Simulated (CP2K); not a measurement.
Worked example: self-consistent single point of K2NaScBr6 (Fm-3m, 10 atoms in the cell) in CP2K.

Level of theory: PBEsol, GPW, DZVP-MOLOPT-SR-GTH basis, GTH-PBE potentials (GTH_POTENTIALS) in CP2K 2026.2.

```
CELL_PARAMETERS angstrom
      7.84083     0.00000     0.00000
      3.92042     6.79036     0.00000
      3.92042     2.26345     6.40201
ATOMIC_POSITIONS crystal
  K  0.75000 0.75000 0.75000
  K  0.25000 0.25000 0.25000
  Na 0.50000 0.50000 0.50000
  Sc 0.00000 0.00000 0.00000
  Br 0.76086 0.23914 0.23914
  Br 0.23914 0.76086 0.76086
  Br 0.23914 0.76086 0.23914
  Br 0.76086 0.23914 0.76086
  Br 0.23914 0.23914 0.76086
  Br 0.76086 0.76086 0.23914
```

Reference input (self-consistent single point, DFT PBEsol, GPW, DZVP-MOLOPT-SR-GTH basis, GTH-PBE potentials (GTH_POTENTIALS)): CUTOFF = 950 Ry; REL_CUTOFF = 40 Ry; KPOINTS/SCHEME = MACDONALD 3 3 3 0.1666666667 0.1666666667 0.1666666667; XC_FUNCTIONAL = PBE:PBESOL; K/BASIS_SET = DZVP-MOLOPT-SR-GTH; K/POTENTIAL = GTH-PBE-q9; Na/BASIS_SET = DZVP-MOLOPT-SR-GTH; Na/POTENTIAL = GTH-PBE-q9; Sc/BASIS_SET = DZVP-MOLOPT-SR-GTH; Sc/POTENTIAL = GTH-PBE-q11; Br/BASIS_SET = DZVP-MOLOPT-SR-GTH; Br/POTENTIAL = GTH-PBE-q7. This run's input differs from it in these lines:

```diff
@@ -36,3 +36,3 @@
     &KPOINTS
-      SCHEME MACDONALD 3 3 3 0.1666666667 0.1666666667 0.1666666667
+      SCHEME MACDONALD 5 5 5 0.1 0.1 0.1
     &END KPOINTS
```

The program printed (abridged):

```
 SCF WAVEFUNCTION OPTIMIZATION

  Step     Update method      Time    Convergence         Total energy    Change
     1 NoMix/Diag. 0.20E+00      -     1.90873605      -231.5653736572 -2.32E+02
     2 Broy./Diag. 0.20E+00      -     0.01289021      -230.9227544003  6.43E-01
     3 Broy./Diag. 0.20E+00      -     0.06938422      -231.0644594285 -1.42E-01
     4 Broy./Diag. 0.20E+00      -     0.00315342      -231.0847291504 -2.03E-02
     5 Broy./Diag. 0.20E+00      -     0.01926823      -231.3988778580 -3.14E-01
     6 Broy./Diag. 0.20E+00      -     0.01112720      -231.6940800326 -2.95E-01
   [... 27 lines left out ...]
    34 Broy./Diag. 0.20E+00      -     0.00000011      -231.5510138173  6.16E-08
    35 Broy./Diag. 0.20E+00      -     0.00000055      -231.5510137454  7.19E-08
    36 Broy./Diag. 0.20E+00      -     0.00000048      -231.5510136527  9.27E-08
    37 Broy./Diag. 0.20E+00      -     0.00000002      -231.5510136021  5.06E-08
  *** SCF run converged in    37 steps ***

  Overlap energy of the core charge distribution:               0.00000000000019
  Self energy of the core charge distribution:               -495.72114765863932
  Core Hamiltonian energy:                                    119.60659556115442
  Hartree energy:                                             181.75903076373712
  Exchange-correlation energy:                                -37.19549226840135

  Total energy:                                              -231.55101360214900

 ENERGY| Total FORCE_EVAL ( QS ) energy [hartree]           -231.551013599062287

 FORCES| Atomic forces [hartree/bohr]
 FORCES|   Atom     x               y               z               |f|
 FORCES|      1  9.92273248E-07  5.73299434E-07  4.05062245E-07   1.21546446E-06
   [... lines left out ...]

 STRESS| Analytical stress tensor [bar]
 STRESS|                        x                   y                   z
 STRESS|      x       -9.84815858242E+03   4.36266592625E+01   3.08485151383E+01
 STRESS|      y        4.36266592625E+01  -9.89854240330E+03   1.78083760030E+01
 STRESS|      z        3.08485151383E+01   1.78083760030E+01  -9.91114332698E+03
 STRESS| 1/3 Trace                                            -9.88594810424E+03
```

The run converged in 37 iterations. Against the reference run the free energy stays essentially unchanged (within 1 meV/atom), the pressure stays at -0.99 GPa, the largest force stays at 0.130 eV/Å and the gap on the mesh goes from 3.123 to 3.086 eV.

The starting cell comes from a database of computed structures (which also holds hypothetical and non-ambient phases and stackings), without a prior relaxation at this level. Values carry the incompleteness of an atom-centred basis. The potentials were made for another functional than the one used.

Cost on one core of a shared machine: roughly 7 min.
